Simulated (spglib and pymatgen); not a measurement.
Data:

```cif
data_Cs4F16Tl4
_chemical_formula_sum 'Cs4 Tl4 F16'
_space_group_name_H-M_alt 'P 1'
_space_group_IT_number 1
_cell_length_a 6.56441
_cell_length_b 8.45824
_cell_length_c 8.54159
_cell_angle_alpha 90.000
_cell_angle_beta 90.000
_cell_angle_gamma 90.000
loop_
_space_group_symop_operation_xyz
  'x, y, z'
loop_
_atom_site_label
_atom_site_type_symbol
_atom_site_fract_x
_atom_site_fract_y
_atom_site_fract_z
_atom_site_occupancy
Cs1 Cs 0.48342 0.80223 0.25000 1
Cs2 Cs 0.51658 0.19777 0.75000 1
Cs3 Cs 0.48342 0.69777 0.75000 1
Cs4 Cs 0.51658 0.30223 0.25000 1
Tl1 Tl 0.00000 0.00000 0.50000 1
Tl2 Tl 0.00000 0.00000 0.00000 1
Tl3 Tl 0.00000 0.50000 0.50000 1
Tl4 Tl 0.00000 0.50000 0.00000 1
F1 F 0.70552 0.93242 0.55633 1
F2 F 0.29448 0.06758 0.44367 1
F3 F 0.29448 0.06758 0.05633 1
F4 F 0.70552 0.93242 0.94367 1
F5 F 0.70552 0.56758 0.44367 1
F6 F 0.29448 0.43242 0.55633 1
F7 F 0.29448 0.43242 0.94367 1
F8 F 0.70552 0.56758 0.05633 1
F9 F 0.90248 0.97982 0.25000 1
F10 F 0.09752 0.02018 0.75000 1
F11 F 0.90248 0.52018 0.75000 1
F12 F 0.09752 0.47982 0.25000 1
F13 F 0.88206 0.25000 0.50000 1
F14 F 0.11794 0.75000 0.50000 1
F15 F 0.11794 0.75000 0.00000 1
F16 F 0.88206 0.25000 0.00000 1
```

**Question.** Determine the space group and list the independent atoms.

**Answer.** Orthorhombic, point group mmm, Pearson symbol oP24; the primitive cell holds 24 atoms. Sites, in one of the equivalent choices of origin:

Space group Pbcm (No. 57); a = 6.564 Å, b = 8.458 Å, c = 8.542 Å, α = β = γ = 90.00°

```
atom  site  symmetry       x       y       z
----  ----  --------  ------  ------  ------
Cs      4d       ..m  0.5166  0.3022  0.2500
Tl      4a        -1  0.0000  0.0000  0.0000
F       8e         1  0.2945  0.0676  0.0563
F       4d       ..m  0.0975  0.4798  0.2500
F       4c       2..  0.1179  0.7500  0.0000
```

Structure: Materials Project mp-1541564, relaxed with DFT. By spglib and pymatgen, symprec 0.01 Å.
